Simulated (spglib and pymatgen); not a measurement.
An unreduced description of a crystal follows.

```cif
data_Al18Dy4Rh6
_chemical_formula_sum 'Al18 Dy4 Rh6'
_space_group_name_H-M_alt 'P 1'
_space_group_IT_number 1
_cell_length_a 12.93661
_cell_length_b 9.41813
_cell_length_c 12.03616
_cell_angle_alpha 38.511
_cell_angle_beta 57.493
_cell_angle_gamma 90.000
loop_
_space_group_symop_operation_xyz
  'x, y, z'
loop_
_atom_site_label
_atom_site_type_symbol
_atom_site_fract_x
_atom_site_fract_y
_atom_site_fract_z
_atom_site_occupancy
Al1 Al 0.24383 0.44590 0.19233 1
Al2 Al 0.57671 0.01550 0.52657 1
Al3 Al 0.36079 0.09134 0.74881 1
Al4 Al 0.04013 0.74042 0.59973 1
Al5 Al 0.57454 0.46747 0.19681 1
Al6 Al 0.90864 0.46747 0.19681 1
Al7 Al 0.45975 0.37006 0.97009 1
Al8 Al 0.91190 0.99393 0.52209 1
Al9 Al 0.91190 0.64219 0.52209 1
Al10 Al 0.25015 0.37006 0.97009 1
Al11 Al 0.78041 0.72098 0.11917 1
Al12 Al 0.24600 0.99393 0.52209 1
Al13 Al 0.57454 0.81921 0.19681 1
Al14 Al 0.24383 0.84974 0.19233 1
Al15 Al 0.90864 0.81921 0.19681 1
Al16 Al 0.57671 0.61166 0.52657 1
Al17 Al 0.24600 0.64219 0.52209 1
Al18 Al 0.57039 0.09134 0.74881 1
Dy1 Dy 0.58239 0.14724 0.19291 1
Dy2 Dy 0.90469 0.14724 0.19291 1
Dy3 Dy 0.91585 0.31416 0.52599 1
Dy4 Dy 0.23815 0.31416 0.52599 1
Rh1 Rh 0.91027 0.73070 0.85945 1
Rh2 Rh 0.58262 0.73070 0.85945 1
Rh3 Rh 0.91027 0.23070 0.85945 1
Rh4 Rh 0.23792 0.23070 0.85945 1
Rh5 Rh 0.23792 0.73070 0.85945 1
Rh6 Rh 0.58262 0.23070 0.85945 1
```

Q: What is the symmetry of this crystal? Give space group, standard cell and sites.

A: Orthorhombic, point group mmm, Pearson symbol oS56; the primitive cell holds 28 atoms. Sites, in one of the equivalent choices of origin:

Space group Cmcm (No. 63); a = 12.937 Å, b = 7.571 Å, c = 9.418 Å, α = 90.00°, β = 90.00°, γ = 90.00°

```json
[
 {"atom": "Dy", "site": "8g", "symmetry": "..m", "x": "0.1612", "y": "0.1667", "z": "0.2500"},
 {"atom": "Al", "site": "4c", "symmetry": "m2m", "x": "0.0000", "y": "0.1299", "z": "0.7500"},
 {"atom": "Al", "site": "16h", "symmetry": "1", "x": "0.3330", "y": "0.3313", "z": "0.0741"},
 {"atom": "Al", "site": "8f", "symmetry": "m..", "x": "0.0000", "y": "0.3336", "z": "0.0481"},
 {"atom": "Al", "site": "8g", "symmetry": "..m", "x": "0.3952", "y": "0.0553", "z": "0.2500"},
 {"atom": "Rh", "site": "8e", "symmetry": "2..", "x": "0.3276", "y": "0.0000", "z": "0.0000"},
 {"atom": "Rh", "site": "4a", "symmetry": "2/m..", "x": "0.0000", "y": "0.0000", "z": "0.0000"}
]
```

Structure: Materials Project mp-1213083, relaxed with DFT. By spglib and pymatgen, symprec 0.01 Å.
